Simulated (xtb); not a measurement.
xtb input (GFN2-xTB):

```bash
xtb mol.xyz --gfn 2 --ohess tight --chrg -1 --uhf 1
```
mol.xyz:
```
3

Pb     0.00565721    -0.01013669     1.06955658
Br     1.08193177    -1.63690733    -0.56173389
Br    -1.10082418     1.65780958    -0.51526464
```

End of the output:

```
   ------------------------------------------------------------------------
    298.15    0.589441E-02    0.670092E-02    0.390272E-01   -0.323263E-01
   ------------------------------------------------------------------------

         :::::::::::::::::::::::::::::::::::::::::::::::::::::
         ::                  THERMODYNAMIC                  ::
         :::::::::::::::::::::::::::::::::::::::::::::::::::::
         :: total free energy         -10.845991442565 Eh   ::
         ::.................................................::
         :: total energy              -10.813665169185 Eh   ::
         :: zero point energy           0.000806502169 Eh   ::
         :: G(RRHO) w/o ZPVE           -0.033132775549 Eh   ::
         :: G(RRHO) contrib.           -0.032326273380 Eh   ::
         :::::::::::::::::::::::::::::::::::::::::::::::::::::

optimized geometry written to: xtbopt.xyz

           -------------------------------------------------
          | TOTAL ENERGY              -10.813665169185 Eh   |
          | TOTAL ENTHALPY            -10.806964252391 Eh   |
          | TOTAL FREE ENERGY         -10.845991442565 Eh   |
          | GRADIENT NORM               0.000002016949 Eh/α |
          | HOMO-LUMO GAP               2.483341913643 eV   |
           -------------------------------------------------

------------------------------------------------------------------------
------------------------------------------------------------------------
 total:
 SCF:
 ANC optimizer:
 analytical hessian:
```
